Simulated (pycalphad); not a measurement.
All values are pycalphad results on the COST 507 light-alloy database (1999) (1 atm), not direct measurements. These are 1990s assessments: newer ones move some temperatures and phases. Diffusion is slow at the low end, where real alloys seldom reach equilibrium.

Task: How does the equilibrium phase assembly of Al-0.01558Li-8.111Mg (wt.%) change on cooling from 1100 K to 360 K?

Result: 
```tsv
T (K)	phases above	phases below
892.0	LIQUID	FCC_A1 + LIQUID
806.3	FCC_A1 + LIQUID	FCC_A1
600.4	FCC_A1	ALMG_BETA + FCC_A1
```
Changes were sought between steps of 20 K, so a narrower field can be missed.

Database names, with the compositions (at.%) that they take in these runs: ALMG_BETA: Al 61 Mg 39. FCC_A1 is fcc.
